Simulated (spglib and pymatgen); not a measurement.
The cell below is in an arbitrary setting: basis, origin, orientation and order of atoms are not standard.

```xyz
18
Lattice="4.5131 6.7413 -8.8309 -5.7392 9.6573 4.1948 2.7416 6.4295 0.7186" Properties=species:S:1:pos:R:3 pbc="T T T"
Cl     2.4381     8.7595    -4.7707
Cl     3.8089    11.9742    -4.4114
La    -3.5978    12.6664     0.4779
La    -4.3969    10.7035     3.9131
La     2.7347    14.5099    -5.8245
La     0.8993    11.2134    -3.6794
La    -0.9794     9.7314    -0.4288
La     0.3914    12.9461    -0.0695
La     1.2881     7.0704    -2.4459
La    -3.0261    13.9182     4.2724
La     3.5881    10.4487    -7.0955
La    -1.7624    15.9629    -1.6672
Pb     1.2127    14.8306    -2.8867
Pb     2.4380    10.2462    -0.8960
Pb    -1.2442    11.4246     2.6084
Pb     0.6666     6.9610     0.9040
Pb    -1.3905    15.4398     1.5944
Pb     0.6658    18.7752    -1.7414
```

Question: What is the symmetry of this crystal? Give space group, standard cell and sites.

Answer: Hexagonal, point group 6/mmm, Pearson symbol hP18; the primitive cell holds 18 atoms. Sites, in one of the equivalent choices of origin:

Space group P6₃/mcm (No. 193); a = 9.7174 Å, b = 9.7174 Å, c = 7.0264 Å, α = 90.00°, β = 90.00°, γ = 120.00°

```
atom  site  symmetry       x       y       z
----  ----  --------  ------  ------  ------
La      6g       m2m  0.2623  0.2623  0.7500
La      4d       3.2  0.3333  0.6667  0.0000
Pb      6g       m2m  0.3869  0.3869  0.2500
Cl      2b      -3.m  0.0000  0.0000  0.0000
```

Structure: Materials Project mp-1211404, relaxed with DFT. (spglib and pymatgen; tolerance 0.01 Å.)
